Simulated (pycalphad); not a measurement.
# Effect of Sn content in Al-Sn

Source of the numbers: pycalphad with the COST 507 light-alloy database (1999); pressure 1 atm. The data set is of 1999 and partly superseded. Phase fractions are per mole of atoms.

Task: One of these alloys has its liquidus at 658 °C, its solidus at 229 °C, and holds fcc 1.00, bct (Sn) under 0.01 at 227 °C. Which?
A) Al-6.08Sn (at.%)
B) Al-4.56Sn (at.%)
C) Al-3.04Sn (at.%)
D) Al-0.38Sn (at.%)
E) Al-1.52Sn (at.%)

Result: D, Al-0.38Sn (at.%). The others: Al-1.52Sn (at.%), liquidus 651, solidus 229; Al-3.04Sn (at.%), liquidus 643, solidus 229; Al-4.56Sn (at.%), liquidus 635, solidus 229; Al-6.08Sn (at.%), liquidus 629, solidus 229
